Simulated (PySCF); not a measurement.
A homologous series of growing length: n-germane fluoro/fluoro. Isolated molecules, 0 K electronic values unless said otherwise. One relaxed conformer stands for each flexible species; it need not be the lowest. Strings in code marks are SMILES.

These are PySCF with PBE0-D3(BJ)/def2-TZVP // PBE-D3(BJ)/def2-SVP values and carry that method's errors. Excitations are Tamm–Dancoff values on a coarser integration grid. The basis has no diffuse functions, so Rydberg states are missing or too high.

| n | species | T1 excitation (TDA) (eV) |
|---|---|---|
| 2 | `[F][GeH2][GeH2][F]` (F–Ge–Ge–F torsion 177°) | 5.13 |
| 3 | `[GeH2]([GeH2][F])[GeH2][F]` (F–Ge–Ge–Ge torsion 178°, Ge–Ge–Ge–F torsion 178°) | 5.01 |
| 4 | `[F][GeH2][GeH2][GeH2][GeH2][F]` | 4.84 |
| 5 | `[GeH2]([F])[GeH2][GeH2][GeH2][GeH2][F]` | 4.60 |
| 6 | `[GeH2]([F])[GeH2][GeH2][GeH2][GeH2][GeH2][F]` | 4.45 |
| 7 | `[GeH2]([GeH2][GeH2][GeH2][GeH2][GeH2][GeH2][F])[F]` | 4.35 |
| 8 | `[F][GeH2][GeH2][GeH2][GeH2][GeH2][GeH2][GeH2][GeH2][F]` | 4.26 |

### Question
Fit the T1 excitation (TDA) to a + b/n by least squares and give the limit of the infinite chain.

### Answer
a = 4.08 eV and b = 2.37 eV, with a largest residual of 0.17 eV. The limit a is a rough one, since such series level off at large n.
